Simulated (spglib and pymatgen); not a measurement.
Eu2HfTiO6 in Fm-3m

```cif
data_Eu8Hf4O24Ti4
_chemical_formula_sum 'Eu8 Hf4 Ti4 O24'
_space_group_name_H-M_alt 'Fm-3m'
_space_group_IT_number 225
_space_group_name_Hall '-F 4 2 3'
_cell_length_a 8.08242
_cell_length_b 8.08242
_cell_length_c 8.08242
_cell_angle_alpha 90.000
_cell_angle_beta 90.000
_cell_angle_gamma 90.000
loop_
_atom_site_label
_atom_site_type_symbol
_atom_site_symmetry_multiplicity
_atom_site_Wyckoff_symbol
_atom_site_fract_x
_atom_site_fract_y
_atom_site_fract_z
_atom_site_occupancy
Eu1 Eu 8 c 0.25000 0.25000 0.25000 1
Hf1 Hf 4 a 0.00000 0.00000 0.00000 1
Ti1 Ti 4 b 0.50000 0.50000 0.50000 1
O1 O 24 e 0.00000 0.00000 0.25493 1
```

Task: Decompose the zone-centre vibrations into irreducible representations and say which are IR or Raman active.

Result: Point group m-3m, 10 atoms in the primitive cell, 30 modes. Γ = A1g + Eg + T1g + 2T2g + 5T1u + T2u. Acoustic: T1u. IR active: 4T1u. Raman active: A1g + Eg + 2T2g. Silent: T1g + T2u. (Labels as in phonopy's character tables, standard setting.)

Task: Can this crystal be polar, piezoelectric or chiral, and how many independent tensor components has it?

Result: 
```
Property                                                                                Value
------------------------  -------------------------------------------------------------------
Point group                                                                              m-3m
Centre of inversion                                                                       yes
Chiral (Sohncke) group                                                                     no
Spontaneous polarisation                                                            forbidden
Dielectric tensor                                       1 independent; non-zero ε11, ε22, ε33
Piezoelectric tensor                                                                 all zero
Elastic tensor            3 independent; non-zero C11, C12, C13, C22, C23, C33, C44, C55, C66
```

(Cartesian frame: a along x, b in the xy plane; Voigt indices.)

The structure is the DFT-relaxed one (GGA, GGA+U or r2SCAN) of Materials Project entry mp-1521653. By spglib and pymatgen, symprec 0.01 Å.
